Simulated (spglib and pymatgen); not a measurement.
This cell was written in a non-standard basis with a shifted origin.

```yaml
crystal:
  lattice:
    - [-3.31205, 0.00000, 4.64593]
    - [6.46437, 0.00000, 4.64593]
    - [4.88821, 2.82096, 0.00000]
  atoms:
    - { symbol: Ir, position: [0.13234, 0.00967, 0.31333] }
    - { symbol: O, position: [0.07552, 0.76679, 0.31333] }
    - { symbol: O, position: [0.64524, 0.28381, 0.82501] }
    - { symbol: O, position: [0.61944, 0.73553, 0.80165] }
    - { symbol: O, position: [0.13112, 0.22385, 0.82501] }
    - { symbol: O, position: [0.18916, 0.25255, 0.31333] }
    - { symbol: O, position: [0.13356, 0.79549, 0.80165] }
    - { symbol: Sc, position: [0.13234, 0.50967, 0.31333] }
    - { symbol: Sr, position: [0.62885, 0.75866, 0.31333] }
    - { symbol: Sr, position: [0.63583, 0.26068, 0.31333] }
```

Q: Reduce this cell to its standard setting and name the space group.

A: Monoclinic, point group 2/m, Pearson symbol mS20; the primitive cell holds 10 atoms. Sites, in one of the equivalent choices of origin:

Space group C2/m (No. 12); a = 9.7764 Å, b = 5.6419 Å, c = 5.7056 Å, α = γ = 90.00°, β = 125.48°

| atom | site | symmetry | x | y | z |
|---|---|---|---|---|---|
| Sr | 4i | m | 0.2510 | 0.0000 | 0.2545 |
| Sc | 2b | 2/m | 0.0000 | 0.5000 | 0.0000 |
| Ir | 2c | 2/m | 0.5000 | 0.5000 | 0.5000 |
| O | 4i | m | 0.2571 | 0.5000 | 0.2003 |
| O | 8j | 1 | 0.0300 | 0.2442 | 0.2870 |

The structure is the DFT-relaxed one (GGA, GGA+U or r2SCAN) of Materials Project entry mp-10301. Analysis: spglib and pymatgen, 0.01 Å.
